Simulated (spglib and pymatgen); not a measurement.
Space group Pa-3 (No. 205); a = 6.3534 Å, b = 6.3534 Å, c = 6.3534 Å, α = 90.00°, β = 90.00°, γ = 90.00°

| atom | site | symmetry | x | y | z |
|---|---|---|---|---|---|
| Cd | 4a | .-3. | 0.0000 | 0.0000 | 0.0000 |
| S | 8c | .3. | 0.4058 | 0.4058 | 0.4058 |

In the conventional cell, repeated periodically, the S atom at (0.4058, 0.4058, 0.4058) of the first cell is replaced by Sc; no atom relaxes.

Give the symmetry of the changed crystal and its independent sites.

Trigonal, point group 3 (order 3, from 24), Pearson symbol hR12. Geometry alone; nothing is said of energy. Sites in one of the equivalent settings:

Space group R3, hexagonal axes (No. 146); a = 8.985 Å, b = 8.985 Å, c = 11.004 Å, α = 90.00°, β = 90.00°, γ = 120.00°

```json
[
 {"atom": "Cd", "site": "9b", "symmetry": "1", "x": "0.0000", "y": "0.5000", "z": "0.0000"},
 {"atom": "Cd", "site": "3a", "symmetry": "3.", "x": "0.0000", "y": "0.0000", "z": "0.0000"},
 {"atom": "S", "site": "9b", "symmetry": "1", "x": "0.2705", "y": "0.2295", "z": "0.1353"},
 {"atom": "S", "site": "9b", "symmetry": "1", "x": "0.3961", "y": "0.1039", "z": "0.1981"},
 {"atom": "S", "site": "3a", "symmetry": "3.", "x": "0.0000", "y": "0.0000", "z": "0.5942"},
 {"atom": "Sc", "site": "3a", "symmetry": "3.", "x": "0.0000", "y": "0.0000", "z": "0.4058"}
]
```

Structure: Materials Project mp-1095440, relaxed with DFT. Analysis: spglib and pymatgen, 0.01 Å.
